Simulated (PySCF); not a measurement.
Gas-phase reaction: 2 AlOF + AlH₃ ⇌ AlF₂OH + 2 AlH + O

Energies from PySCF, thermal terms from the rigid-rotor harmonic-oscillator model, ideal gas at 1 bar. S°(298 K) at PBE0/def2-TZVP differs from the NASA 1993 table for AlOF (+8 J/mol/K); whether the harmonic model or the table's entry is off was not settled. † marks an energy on the PBE0/def2-TZVP geometry and frequencies. CCSD(T) freezes the core. Open shells (unrestricted): O (multiplicity 3, electronic degeneracy 9); the rest are closed-shell singlets. Spin-orbit splitting is ignored; it lowers the true energy and changes the entropy of O. AlH₃, AlF₂OH: computed as isolated molecules; such fragments, hydroxides, amides, oligomers or adducts are transient or little studied in the gas. CCSD(T) isn't extrapolated to the basis-set limit; its ΔH°(298 K) is 253.7 kJ in def2-SVP and 311.0 kJ in def2-TZVPP. The harmonic model lacks anharmonicity and excited electronic states, which grow with temperature; levels with a mode under 35 cm⁻¹ are left out. Warning, large T1 diagnostic: AlOF (CCSD(T)/def2-SVP†, CCSD(T)/def2-TZVPP†).

ΔH° and ΔS° at 298 K: BLYP/def2-TZVP† 388 kJ, 139 J/K; CCSD(T)/def2-SVP† 254 kJ, 139 J/K; CCSD(T)/def2-TZVPP† 311 kJ, 139 J/K.

With the heat capacities included, give log10 K (1 bar) at 600, 800, 1000, 1600, 2000 K from BLYP/def2-TZVP†, CCSD(T)/def2-SVP†, CCSD(T)/def2-TZVPP†.


```csv
T (K),BLYP/def2-TZVP†,CCSD(T)/def2-SVP†,CCSD(T)/def2-TZVPP†
600,-26.4,-14.7,-19.7
800,-17.9,-9.2,-12.9
1000,-12.8,-5.8,-8.8
1600,-5.2,-0.8,-2.7
2000,-2.7,0.8,-0.7
```
